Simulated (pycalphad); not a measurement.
All values are pycalphad results on the COST 507 light-alloy database (1999) (1 atm), not direct measurements. The database dates from 1999; later assessments differ in places, in temperatures and in the compounds included. Phase fractions are per mole of atoms. Kinetics are ignored, which matters at the lower temperatures.

Give the equilibrium state of Al-0.31Mn-1.91Mg (at.%) at 525 K.

fcc, fraction 0.978, with <0.01 Mn, 2.0 Mg at.%; AL6MN, fraction 0.022, with 14.3 Mn, no Mg at.%.

Give the equilibrium state of Al-0.31Mn-1.91Mg (at.%) at 350 K.


```
T = 350.00 K, P = 101325 Pa, N = 1 mol of atoms
G = -10505 J/mol, H = 963 J/mol, S = 32.77 J/(mol K)  (SER reference)
chemical potentials (J/mol): Al -10040, Mn -117512, Mg -16917
phase             fraction      x(Al)      x(Mn)      x(Mg)
FCC_A1              0.9368     0.9891   1.67e-09     0.0109
AL12MN              0.0403     0.9231     0.0769       none
ALMG_BETA           0.0229     0.6114       none     0.3886
```

Database names, with the compositions (at.%) that they take in these runs: AL6MN: Al 86 Mn 14; AL12MN: Al 92 Mn 8; ALMG_BETA: Al 61 Mg 39. FCC_A1 is fcc. An entry "none" or "no" means that the model of the phase leaves that element out.
